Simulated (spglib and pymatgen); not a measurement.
Space group P2₁/m (No. 11); a = 13.1759 Å, b = 4.2350 Å, c = 15.2137 Å, α = 90.00°, β = 93.09°, γ = 90.00°

| atom | site | symmetry | x | y | z |
|---|---|---|---|---|---|
| Rb | 2e | m | 0.5629 | 0.2500 | 0.1857 |
| Rb | 2e | m | 0.1752 | 0.2500 | 0.6242 |
| Bi | 2e | m | 0.1642 | 0.7500 | 0.2794 |
| Bi | 2e | m | 0.3924 | 0.2500 | 0.4303 |
| Bi | 2e | m | 0.2695 | 0.2500 | 0.0488 |
| Bi | 2e | m | 0.9407 | 0.2500 | 0.1243 |
| Se | 2e | m | 0.4057 | 0.7500 | 0.0368 |
| Se | 2e | m | 0.0062 | 0.2500 | 0.3022 |
| Se | 2e | m | 0.3070 | 0.2500 | 0.2414 |
| Se | 2e | m | 0.2114 | 0.2500 | 0.8562 |
| Se | 2e | m | 0.0937 | 0.7500 | 0.0845 |
| Se | 2e | m | 0.2411 | 0.7500 | 0.4587 |
| Se | 2e | m | 0.4578 | 0.2500 | 0.6124 |

Q: Expand the sites to the full conventional cell.

A: 26 atoms, in fractional coordinates:

| atom | x | y | z |
|---|---|---|---|
| Rb | 0.4371 | 0.7500 | 0.8143 |
| Rb | 0.5629 | 0.2500 | 0.1857 |
| Rb | 0.1752 | 0.2500 | 0.6242 |
| Rb | 0.8248 | 0.7500 | 0.3758 |
| Bi | 0.1642 | 0.7500 | 0.2794 |
| Bi | 0.8358 | 0.2500 | 0.7206 |
| Bi | 0.3924 | 0.2500 | 0.4303 |
| Bi | 0.6076 | 0.7500 | 0.5697 |
| Bi | 0.2695 | 0.2500 | 0.0488 |
| Bi | 0.7305 | 0.7500 | 0.9512 |
| Bi | 0.0593 | 0.7500 | 0.8757 |
| Bi | 0.9407 | 0.2500 | 0.1243 |
| Se | 0.4057 | 0.7500 | 0.0368 |
| Se | 0.5943 | 0.2500 | 0.9632 |
| Se | 0.0062 | 0.2500 | 0.3022 |
| Se | 0.9938 | 0.7500 | 0.6978 |
| Se | 0.3070 | 0.2500 | 0.2414 |
| Se | 0.6930 | 0.7500 | 0.7586 |
| Se | 0.2114 | 0.2500 | 0.8562 |
| Se | 0.7886 | 0.7500 | 0.1438 |
| Se | 0.0937 | 0.7500 | 0.0845 |
| Se | 0.9063 | 0.2500 | 0.9155 |
| Se | 0.2411 | 0.7500 | 0.4587 |
| Se | 0.7589 | 0.2500 | 0.5413 |
| Se | 0.4578 | 0.2500 | 0.6124 |
| Se | 0.5422 | 0.7500 | 0.3876 |

The structure is the DFT-relaxed one (GGA, GGA+U or r2SCAN) of Materials Project entry mp-1219787. Worked out with spglib and pymatgen to 0.01 Å.
